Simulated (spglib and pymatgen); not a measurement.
An unreduced description of a crystal follows.

```xyz
32
Lattice="-8.3450 -21.0343 6.0576 0.0000 -21.0343 0.0000 0.0000 0.0000 6.0576" Properties=species:S:1:pos:R:3 pbc="T T T"
Cs    -2.4502   -25.6655     3.1995
Cs    -7.3971   -23.0741     6.2284
Cs    -3.2246   -15.1483     6.2284
Cs    -6.6227   -33.5912     9.2572
Cu    -7.3912   -37.9790    10.7383
Cu    -6.6285   -27.4618     7.7095
Cu    -1.0733   -19.1701     1.6960
Cu    -4.6015   -29.6873     4.7248
Cu    -0.4290    -8.5351     4.7248
Cu    -3.2187   -21.2777     4.6806
Cu    -5.2458   -19.0523     7.7537
Cu    -2.4560   -10.7605     7.7095
Nb    -6.6227   -27.4681    10.7371
Nb    -3.2246   -21.2714     7.7082
Nb    -2.4502   -10.7542     4.6794
Nb    -7.3971   -37.9853     7.7082
Te    -3.3322   -23.4190     6.1805
Te    -1.0599   -21.3387     3.1832
Te    -6.6844   -29.6389     9.1809
Te    -0.3038   -10.6764     6.2199
Te    -7.5047   -35.8377     6.1805
Te    -0.4424    -6.3665     6.2120
Te    -4.4763   -27.5460     6.2199
Te    -5.2324   -16.8836     9.2408
Te    -2.3425   -12.9018     3.1517
Te    -1.1984   -17.0288     3.1910
Te    -4.6149   -31.8559     6.2120
Te    -5.3709   -21.1936     9.2487
Te    -7.3353   -19.1217     6.1520
Te    -3.1628   -19.1007     6.1520
Te    -6.5150   -25.3205     9.2093
Te    -2.5119    -8.5835     3.1232
```

Q: What is the symmetry of this crystal? Give space group, standard cell and sites.

A: Orthorhombic, point group mm2, Pearson symbol oP32; the primitive cell holds 32 atoms. Sites, in one of the equivalent choices of origin:

Space group Pna2₁ (No. 33); a = 8.345 Å, b = 21.034 Å, c = 6.058 Å, α = β = γ = 90.00°

```json
[
 {"atom": "Cs", "site": "4a", "symmetry": "1", "x": "0.2036", "y": "0.0616", "z": "0.0148"},
 {"atom": "Nb", "site": "4a", "symmetry": "1", "x": "0.2036", "y": "0.3527", "z": "0.2591"},
 {"atom": "Cu", "site": "4a", "symmetry": "1", "x": "0.4614", "y": "0.2528", "z": "0.2666"},
 {"atom": "Cu", "site": "4a", "symmetry": "1", "x": "0.2043", "y": "0.3530", "z": "0.7593"},
 {"atom": "Te", "site": "4a", "symmetry": "1", "x": "0.0370", "y": "0.8559", "z": "0.0121"},
 {"atom": "Te", "site": "4a", "symmetry": "1", "x": "0.0536", "y": "0.6510", "z": "0.0134"},
 {"atom": "Te", "site": "4a", "symmetry": "1", "x": "0.2110", "y": "0.2495", "z": "0.0022"},
 {"atom": "Te", "site": "4a", "symmetry": "1", "x": "0.1907", "y": "0.4548", "z": "0.0069"}
]
```

The structure is the DFT-relaxed one (GGA, GGA+U or r2SCAN) of Materials Project entry mp-505321. By spglib and pymatgen, symprec 0.01 Å.
